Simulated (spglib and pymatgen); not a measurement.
Simulated powder pattern, Cu Kα, λ = 1.54184 Å (kinematic, ideal powder, no thermal factors, no anomalous dispersion; the 14 strongest lines at most, above 1 %, up to 2θ = 90°):

| 2θ (°) | I/Imax (%) |
|---|---|
| 32.69 | 100 |
| 35.42 | 92 |
| 35.60 | 50 |
| 40.56 | 37 |
| 42.71 | 22 |
| 46.63 | 24 |
| 49.23 | 14 |
| 54.93 | 17 |
| 60.01 | 21 |
| 63.49 | 19 |
| 65.51 | 31 |
| 70.14 | 9.6 |
| 75.27 | 9.5 |
| 79.15 | 8.6 |

### Question
Which structure gives this pattern?
A) GdInPd, P-62m (No. 189), a = b = 7.7052 Å, c = 3.8954 Å, α = β = 90.00°, γ = 120.00°
B) InPPd5, P4/mmm (No. 123), a = b = 3.9530 Å, c = 6.9702 Å, α = β = γ = 90.00°
C) Gd2InPd2, P4/mbm (No. 127), a = b = 7.7409 Å, c = 3.7546 Å, α = β = γ = 90.00°
D) GdAl3Pd2, P6/mmm (No. 191), a = b = 5.3979 Å, c = 4.1930 Å, α = β = 90.00°, γ = 120.00°

### Answer
A, GdInPd, P-62m (No. 189), a = b = 7.7052 Å, c = 3.8954 Å, α = β = 90.00°, γ = 120.00°

Other candidates: Gd2InPd2, DFT-relaxed, Materials Project mp-20654; GdAl3Pd2, DFT-relaxed, Materials Project mp-22505; InPPd5, DFT-relaxed, Materials Project mp-1025161.

Coordinates from mp-20224 of the Materials Project (computed, not measured). (spglib and pymatgen; tolerance 0.01 Å.)
